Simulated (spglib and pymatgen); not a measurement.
## EuMoO4F in P2₁/c

Space group P2₁/c (No. 14); a = 5.2946 Å, b = 12.4596 Å, c = 6.7387 Å, α = γ = 90.00°, β = 113.07°

| atom | site | symmetry | x | y | z |
|---|---|---|---|---|---|
| Eu | 4e | 1 | 0.3629 | 0.0544 | 0.2023 |
| Mo | 4e | 1 | 0.0769 | 0.3578 | 0.1309 |
| O | 4e | 1 | 0.2947 | 0.4368 | 0.0353 |
| O | 4e | 1 | 0.1959 | 0.2279 | 0.2115 |
| O | 4e | 1 | 0.2307 | 0.6564 | 0.0890 |
| O | 4e | 1 | 0.0019 | 0.4286 | 0.3350 |
| F | 4e | 1 | 0.5349 | 0.4011 | 0.4526 |

Question: Generate every atomic position in the conventional cell.

Answer: 28 atoms, in fractional coordinates:

| atom | x | y | z |
|---|---|---|---|
| Eu | 0.3629 | 0.0544 | 0.2023 |
| Eu | 0.3629 | 0.4456 | 0.7023 |
| Eu | 0.6371 | 0.5544 | 0.2977 |
| Eu | 0.6371 | 0.9456 | 0.7977 |
| Mo | 0.0769 | 0.1422 | 0.6309 |
| Mo | 0.0769 | 0.3578 | 0.1309 |
| Mo | 0.9231 | 0.6422 | 0.8691 |
| Mo | 0.9231 | 0.8578 | 0.3691 |
| O | 0.2947 | 0.0632 | 0.5353 |
| O | 0.2947 | 0.4368 | 0.0353 |
| O | 0.7053 | 0.5632 | 0.9647 |
| O | 0.7053 | 0.9368 | 0.4647 |
| O | 0.1959 | 0.2279 | 0.2115 |
| O | 0.1959 | 0.2721 | 0.7115 |
| O | 0.8041 | 0.7279 | 0.2885 |
| O | 0.8041 | 0.7721 | 0.7885 |
| O | 0.2307 | 0.6564 | 0.0890 |
| O | 0.2307 | 0.8436 | 0.5890 |
| O | 0.7693 | 0.1564 | 0.4110 |
| O | 0.7693 | 0.3436 | 0.9110 |
| O | 0.0019 | 0.0714 | 0.8350 |
| O | 0.0019 | 0.4286 | 0.3350 |
| O | 0.9981 | 0.5714 | 0.6650 |
| O | 0.9981 | 0.9286 | 0.1650 |
| F | 0.4651 | 0.5989 | 0.5474 |
| F | 0.4651 | 0.9011 | 0.0474 |
| F | 0.5349 | 0.0989 | 0.9526 |
| F | 0.5349 | 0.4011 | 0.4526 |

The structure is the DFT-relaxed one (GGA, GGA+U or r2SCAN) of Materials Project entry mp-582540. By spglib and pymatgen, symprec 0.01 Å.
